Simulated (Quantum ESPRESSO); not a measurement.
CaPbF₆, space group Fm-3m (No. 225):

```yaml
crystal:
  lattice:
    - [0.00000, 4.31698, 4.31698]
    - [4.31698, 0.00000, 4.31698]
    - [4.31698, 4.31698, 0.00000]
  atoms:
    - { symbol: Ca, position: [0.50000, 0.50000, 0.50000] }
    - { symbol: Pb, position: [0.00000, 0.00000, 0.00000] }
    - { symbol: F, position: [0.75549, 0.75549, 0.24451] }
    - { symbol: F, position: [0.24451, 0.24451, 0.75549] }
    - { symbol: F, position: [0.24451, 0.75549, 0.75549] }
    - { symbol: F, position: [0.75549, 0.24451, 0.24451] }
    - { symbol: F, position: [0.75549, 0.24451, 0.75549] }
    - { symbol: F, position: [0.24451, 0.75549, 0.24451] }
```
The cell was made here from a computed Materials Project entry: F3 and its equivalents moved by 0.04 Å along (0.00, 0.00, -1.00), space group kept. The parent is CaPbF6 in Fm-3m; whether this form has been observed was not checked. Stability against distortions was not tested.

```csv
site,Wyckoff letter,site symmetry
Ca,b,m-3m
Pb,a,m-3m
F,e,4mm
```

Cores are frozen. Against all-electron runs on small test molecules, this scheme's |Vzz| missed by −6 to +4 % (−29 % in KF) on F.

Problem. Where does symmetry force the field gradient to vanish or to be axial, and what does a PBE PAW density (pw.x of a modified build of Quantum ESPRESSO, JTH datasets) with the all-electron reconstruction of Petrilli and co-workers give?

Solution. 
```json
[
 {"site": "Ca", "by symmetry": "vanishes (cubic site)", "Vzz (a.u.)": "0", "η_Q": "–"},
 {"site": "Pb", "by symmetry": "vanishes (cubic site)", "Vzz (a.u.)": "0", "η_Q": "–"},
 {"site": "F", "by symmetry": "axial, η = 0 (an axis of order 3 or more)", "Vzz (a.u.)": "1.611", "η_Q": "0.00"}
]
```
